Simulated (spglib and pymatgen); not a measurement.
Total pair distribution g(r) of the ideal crystal, all pairs weighted alike, broadened by a Gaussian of σ = 0.08 Å:

(r (Å), g(r)): (2.3, 0.00); (2.4, 0.08); (2.5, 0.82); (2.6, 1.66); (2.7, 0.71); (2.8, 0.25); (2.9, 1.73); (3.0, 3.74); (3.1, 2.64); (3.2, 2.70); (3.3, 3.38); (3.4, 1.44); (3.5, 0.54); (3.6, 1.23); (3.7, 0.82); (3.8, 0.11); (3.9, 0.02); (4.0, 0.24); (4.1, 0.65); (4.2, 0.37); (4.3, 0.06); (4.4, 0.13); (4.5, 0.33); (4.6, 0.64); (4.7, 1.69); (4.8, 2.68); (4.9, 1.97); (5.0, 0.43); (5.1, 0.09); (5.2, 0.44); (5.3, 0.83); (5.4, 0.92); (5.5, 0.94); (5.6, 0.71); (5.7, 1.61); (5.8, 1.91); (5.9, 1.47); (6.0, 1.80)

### Question
To which candidate does the pair distribution belong?
A. ZrGa5Co, P4/mmm (No. 123), a = b = 4.1060 Å, c = 6.5723 Å, α = β = γ = 90.00°
B. Zr6CoSb2, P-62m (No. 189), a = b = 7.8029 Å, c = 3.6274 Å, α = β = 90.00°, γ = 120.00°
C. TbZrSb, I4/mmm (No. 139), a = b = 4.2802 Å, c = 16.6702 Å, α = β = γ = 90.00°
D. DyZrSb, I4/mmm (No. 139), a = b = 4.2680 Å, c = 16.6186 Å, α = β = γ = 90.00°

### Answer
B, Zr6CoSb2, P-62m (No. 189), a = b = 7.8029 Å, c = 3.6274 Å, α = β = 90.00°, γ = 120.00°

Other candidates: TbZrSb, DFT-relaxed, Materials Project mp-4075; ZrGa5Co, DFT-relaxed, Materials Project mp-1025355; DyZrSb, DFT-relaxed, Materials Project mp-5068.

Coordinates from mp-1205892 of the Materials Project (computed, not measured). By spglib and pymatgen, symprec 0.01 Å.
